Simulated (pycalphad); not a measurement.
All values are pycalphad results on the COST 507 light-alloy database (1999) (1 atm), not direct measurements. The data set is of 1999 and partly superseded. Amounts are mole fractions of atoms.

### Question
Give the equilibrium state of Al-98.53Ta (wt.%) at 1475 K.

### Answer
```
T = 1475.00 K, P = 101325 Pa, N = 1 mol of atoms
G = -97062 J/mol, H = 25915 J/mol, S = 83.37 J/(mol K)  (SER reference)
chemical potentials (J/mol): Al -139087, Ta -92854
phase             fraction      x(Al)      x(Ta)
BCC_A2              0.7740     0.0390     0.9610
SIGMA               0.2260     0.2689     0.7311
```

### Question
Give the equilibrium state of Al-98.53Ta (wt.%) at 2600 K.

### Answer
```
T = 2600.00 K, P = 101325 Pa, N = 1 mol of atoms
G = -202323 J/mol, H = 66355 J/mol, S = 103.34 J/(mol K)  (SER reference)
chemical potentials (J/mol): Al -233303, Ta -199222
phase             fraction      x(Al)      x(Ta)
BCC_A2              0.8426     0.0548     0.9452
LIQUID              0.1574     0.2846     0.7154
```

Database names, with the compositions (at.%) that they take in these runs: SIGMA: Ta 73 Al 27. BCC_A2 is bcc.
